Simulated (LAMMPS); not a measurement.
Size series of Au (fcc), shape sphere: energies at 0 K of the shapes as cut and relaxed, without annealing.

Computed with classical MD, pair style eam, the elements' _u3.eam files (universal-3 set of Foiles, Baskes and Daw), run in LAMMPS.

```tsv
atoms	energy above bulk
87	-
249	0.327 eV/atom
887	0.212 eV/atom
1985	0.158 eV/atom
```
